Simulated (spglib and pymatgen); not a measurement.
Here is the system:

```cif
data_Co6Ge10Y4
_chemical_formula_sum 'Y4 Co6 Ge10'
_space_group_name_H-M_alt 'P 1'
_space_group_IT_number 1
_cell_length_a 8.09777
_cell_length_b 8.09777
_cell_length_c 5.75718
_cell_angle_alpha 109.547
_cell_angle_beta 109.547
_cell_angle_gamma 93.135
loop_
_space_group_symop_operation_xyz
  'x, y, z'
loop_
_atom_site_label
_atom_site_type_symbol
_atom_site_fract_x
_atom_site_fract_y
_atom_site_fract_z
_atom_site_occupancy
Y1 Y 0.40593 0.12755 0.76464 1
Y2 Y 0.59407 0.87245 0.23536 1
Y3 Y 0.87245 0.59407 0.73536 1
Y4 Y 0.12755 0.40593 0.26464 1
Co1 Co 0.46151 0.74129 0.61805 1
Co2 Co 0.53849 0.25871 0.38195 1
Co3 Co 0.25871 0.53849 0.88195 1
Co4 Co 0.74129 0.46151 0.11805 1
Co5 Co 0.00389 0.99611 0.75000 1
Co6 Co 0.99611 0.00389 0.25000 1
Ge1 Ge 0.73958 0.92426 0.82964 1
Ge2 Ge 0.26042 0.07574 0.17036 1
Ge3 Ge 0.07574 0.26042 0.67036 1
Ge4 Ge 0.92426 0.73958 0.32964 1
Ge5 Ge 0.21735 0.78265 0.75000 1
Ge6 Ge 0.78265 0.21735 0.25000 1
Ge7 Ge 0.50751 0.49249 0.75000 1
Ge8 Ge 0.49249 0.50751 0.25000 1
Ge9 Ge 0.77180 0.22820 0.75000 1
Ge10 Ge 0.22820 0.77180 0.25000 1
```

**Question.** What is the symmetry of this crystal? Give space group, standard cell and sites.

**Answer.** Monoclinic, point group 2/m, Pearson symbol mS40; the primitive cell holds 20 atoms. Sites, in one of the equivalent choices of origin:

Space group C2/c (No. 15); a = 11.1344 Å, b = 11.7609 Å, c = 5.7572 Å, α = γ = 90.00°, β = 119.12°

| atom | site | symmetry | x | y | z |
|---|---|---|---|---|---|
| Y | 8f | 1 | 0.2333 | 0.3608 | 0.2354 |
| Co | 8f | 1 | 0.1014 | 0.6399 | 0.1180 |
| Co | 4e | 2 | 0.0000 | 0.0039 | 0.7500 |
| Ge | 8f | 1 | 0.1681 | 0.0923 | 0.1704 |
| Ge | 4e | 2 | 0.0000 | 0.2174 | 0.7500 |
| Ge | 4e | 2 | 0.0000 | 0.4925 | 0.2500 |
| Ge | 4e | 2 | 0.0000 | 0.2282 | 0.2500 |

Coordinates from mp-1189611 of the Materials Project (computed, not measured). (spglib and pymatgen; tolerance 0.01 Å.)
